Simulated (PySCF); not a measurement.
Gas-phase reaction: 4 AlH + C4H8 (trans-2-butene) ⇌ 4 AlCH3

Computed with PySCF and rigid-rotor harmonic-oscillator thermochemistry at 1 bar. † marks an energy on the PBE0/def2-TZVP geometry and frequencies; other levels use their own. 6-31G* has spherical d functions here. All species are closed-shell singlets. AlCH3: computed as isolated molecules; such fragments, hydroxides, amides, oligomers or adducts are transient or little studied in the gas. The harmonic model lacks anharmonicity and excited electronic states, which grow with temperature; levels with a mode under 35 cm⁻¹ are left out. Internal rotation in C4H8 (trans-2-butene) is treated as a harmonic vibration of one conformer, which makes the entropy rough.

```
level               ΔE electronic, kJ  ΔH°(298 K), kJ  ΔS°(298 K), J/K  ΔG°(2000 K), kJ
------------------  -----------------  --------------  ---------------  ---------------
HF/6-31G*                        -217            -192              -88               -5
PBE0/def2-SVP†                   -290            -267              -83              -96
PBE0/def2-TZVP                   -302            -279              -83             -108
r2SCAN/def2-TZVP†                -316            -292              -83             -122
ωB97M-V/def2-TZVP†               -291            -267              -83              -97
```
ΔH° is lowest at r2SCAN/def2-TZVP† and highest at HF/6-31G*. No reference value is set beside these.
